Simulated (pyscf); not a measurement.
Homolytic dissociation enthalpies at 298 K of Ge–H, H–Si bonds in 8 gas-phase molecules, in eV. Single points on ωB97X-D3(BJ)/def2-SVP structures (PySCF, gas phase). MP2 and CC: frozen core, UHF for open shells. ΔMP2 is the change of the MP2 total energy from the triple- to the quadruple-zeta basis. Both columns use the same structures and thermal terms. Rows were drawn at random from the closed-shell molecules with such a bond whose radicals are computed, keep their shape and have no isomer in the data more than 5 kcal/mol lower.

```json
[
 {"row": "1", "molecule": "Cl–GeH(Cl)–Cl", "radicals": "Cl–Ge•(Cl)–Cl + H•", "PBE/def2-TZVP": "3.15", "CCSD(T)/def2-TZVPP + ΔMP2(QZVPP)": "3.59"},
 {"row": "2", "molecule": "HO–GeH₂–F", "radicals": "HO–GeH•–F + H•", "PBE/def2-TZVP": "3.34", "CCSD(T)/def2-TZVPP + ΔMP2(QZVPP)": "3.75"},
 {"row": "3", "molecule": "H₃Si–SiH₂–Cl", "radicals": "•H₂Si–SiH₂–Cl + H•", "PBE/def2-TZVP": "3.62", "CCSD(T)/def2-TZVPP + ΔMP2(QZVPP)": "3.85"},
 {"row": "4", "molecule": "H₃Si–SH", "radicals": "•H₂Si–SH + H•", "PBE/def2-TZVP": "3.60", "CCSD(T)/def2-TZVPP + ΔMP2(QZVPP)": "?"},
 {"row": "5", "molecule": "H₂N–SiH₃", "radicals": "H₂N–SiH₂• + H•", "PBE/def2-TZVP": "3.62", "CCSD(T)/def2-TZVPP + ΔMP2(QZVPP)": "3.94"},
 {"row": "6", "molecule": "H₃Ge–Br", "radicals": "•H₂Ge–Br + H•", "PBE/def2-TZVP": "3.37", "CCSD(T)/def2-TZVPP + ΔMP2(QZVPP)": "3.67"},
 {"row": "7", "molecule": "H₃Si–O–SiH₃", "radicals": "•H₂Si–O–SiH₃ + H•", "PBE/def2-TZVP": "3.74", "CCSD(T)/def2-TZVPP + ΔMP2(QZVPP)": "4.04"},
 {"row": "8", "molecule": "H₂N–SiH(F)–Cl", "radicals": "H₂N–Si•(F)–Cl + H•", "PBE/def2-TZVP": "3.80", "CCSD(T)/def2-TZVPP + ΔMP2(QZVPP)": "4.17"}
]
```

**Question.** Fit a line that carries the PBE values to the last column and predict row 4.

**Answer.** In the 7 complete rows the last column lies 0.23 to 0.44 eV from PBE (mean 0.34, median 0.32). Least squares gives y = 0.94 + 0.83·x with residuals of 0.06 eV (root mean square). For row 4: 0.94 + 0.83 × 3.60 = 3.93 eV. The computed value is 3.90 eV, 0.03 under the line. The CCSD(T) − MP2 part came from the unnamed code, without density fitting, on the same reference. The frozen core leaves the outer d or s,p core shells of the metals and heavy elements correlated in the MP2 and CC values, and def2-TZVPP describes them poorly, which can shift differences by a few kcal/mol. Elements up to Kr have no core potential and no relativistic terms here.
